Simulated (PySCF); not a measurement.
Gas-phase reaction: TiBr₄ + 4 H + 2 Cl₂ = TiCl₄ + 4 HBr

Computed with PySCF (xtb for GFN2) and rigid-rotor harmonic-oscillator thermochemistry at 1 bar. † marks an energy on the PBE0/def2-TZVP geometry and frequencies; other levels use their own. MP2 and CCSD(T) freeze the core. 6-31G* has spherical d functions here. Open shells (unrestricted): H (multiplicity 2); the rest are closed-shell singlets. GFN2 has no spin-polarisation term. B3LYP is the form with VWN-RPA correlation. Br: all electrons, no relativistic terms. MP2 isn't extrapolated to the basis-set limit. CCSD(T) isn't extrapolated to the basis-set limit. Warning, large T1 diagnostic: TiCl₄ (CCSD(T)/def2-SVP†).

```
level               ΔH°(298 K), kJ
------------------  --------------
B3LYP/6-31G*                 -1224
BLYP/def2-TZVP†              -1214
CCSD(T)/def2-SVP†            -1250
GFN2-xTB                     -1219
HF/6-31G*                    -1055
M06-2X/def2-TZVP†            -1204
MP2/def2-TZVPP†                  ?
PBE/def2-TZVP†               -1172
PBE0/def2-SVP†                   ?
ωB97M-V/def2-TZVP†               ?
ωB97X-V/def2-TZVP†               ?
```

### Question
Complete the blanks.

### Answer

- MP2/def2-TZVPP†, ΔH°(298 K), kJ: -1181
- PBE0/def2-SVP†, ΔH°(298 K), kJ: -1245
- ωB97M-V/def2-TZVP†, ΔH°(298 K), kJ: -1232
- ωB97X-V/def2-TZVP†, ΔH°(298 K), kJ: -1234
